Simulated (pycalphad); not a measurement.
**Effect of Fe content in Al-Mn-Fe**

CALPHAD calculation (pycalphad, COST 507 light-alloy database (1999)), 1 atm. The data set is of 1999 and partly superseded. Amounts are mole fractions of atoms.

Q: One of these alloys has its liquidus at 1047 K, its solidus at 927 K, and holds fcc 0.86, AL13FE4 0.08, AL6MN 0.06 at 810 K. Which?
A. Al-1.085Mn-1.491Fe (wt.%)
B. Al-1.077Mn-2.959Fe (wt.%)
C. Al-1.089Mn-0.7586Fe (wt.%)
D. Al-1.029Mn-11.32Fe (wt.%)
E. Al-1.069Mn-4.405Fe (wt.%)
F. Al-1.081Mn-2.218Fe (wt.%)

A: E, Al-1.069Mn-4.405Fe (wt.%). The others: Al-1.089Mn-0.7586Fe (wt.%), liquidus 931, solidus 928; Al-1.085Mn-1.491Fe (wt.%), liquidus 948, solidus 927; Al-1.081Mn-2.218Fe (wt.%), liquidus 971, solidus 927; Al-1.077Mn-2.959Fe (wt.%), liquidus 1001, solidus 927; Al-1.029Mn-11.32Fe (wt.%), liquidus 1197, solidus 927

Database names, with the compositions (at.%) that they take in these runs: AL6MN: Al 86 Fe 5-10 Mn 4-9; AL13FE4: Al 76 Fe 21-23 Mn 1-3.
